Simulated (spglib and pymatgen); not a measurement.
Space group Pmm2 (No. 25); a = 4.805 Å, b = 6.025 Å, c = 5.303 Å, α = 90.00°, β = 90.00°, γ = 90.00°

| atom | site | symmetry | x | y | z |
|---|---|---|---|---|---|
| Ag | 2h | m.. | 0.5000 | 0.2460 | 0.8398 |
| Ag | 2g | m.. | 0.0000 | 0.2473 | 0.1572 |
| Ag | 1b | mm2 | 0.0000 | 0.5000 | 0.6803 |
| Ag | 1c | mm2 | 0.5000 | 0.0000 | 0.3303 |
| Sn | 1a | mm2 | 0.0000 | 0.0000 | 0.6657 |
| Sb | 1d | mm2 | 0.5000 | 0.5000 | 0.3297 |

Generate every atomic position in the conventional cell.

8 atoms, in fractional coordinates:

```
atom       x       y       z
----  ------  ------  ------
Ag    0.5000  0.2460  0.8398
Ag    0.5000  0.7540  0.8398
Ag    0.0000  0.2473  0.1572
Ag    0.0000  0.7527  0.1572
Ag    0.0000  0.5000  0.6803
Ag    0.5000  0.0000  0.3303
Sn    0.0000  0.0000  0.6657
Sb    0.5000  0.5000  0.3297
```

The structure is the DFT-relaxed one (GGA, GGA+U or r2SCAN) of Materials Project entry mp-1229118. (spglib and pymatgen; tolerance 0.01 Å.)
